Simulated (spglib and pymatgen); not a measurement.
Dy(CrGe)6 in P6/mmm

Space group P6/mmm (No. 191); a = 5.111 Å, b = 5.111 Å, c = 8.324 Å, α = 90.00°, β = 90.00°, γ = 120.00°

```tsv
atom	site	symmetry	x	y	z
Dy	1a	6/mmm	0.0000	0.0000	0.0000
Cr	6i	2mm	0.5000	0.5000	0.2505
Ge	2c	-6m2	0.3333	0.6667	0.0000
Ge	2d	-6m2	0.3333	0.6667	0.5000
Ge	2e	6mm	0.0000	0.0000	0.3458
```

### Question
What layers does a cut along (100) meet, and what is the surface unit cell?

### Answer
Surface mesh 5.111 Å × 8.324 Å, angle 90.0°, area 42.54 Å². The stacking repeats (up to a lateral shift) every 4.426 Å. Layers (atoms within 0.1 Å grouped), per mesh:

```csv
layer,height (Å),atoms,gap to next (Å)
1,0.00,Ge2,0.74
2,0.74,Cr4,0.74
3,1.48,Ge2,1.48
4,2.95,Dy Ge2 Cr2,1.48
```

The structure is the DFT-relaxed one (GGA, GGA+U or r2SCAN) of Materials Project entry mp-1105070. Analysis: spglib and pymatgen, 0.01 Å.
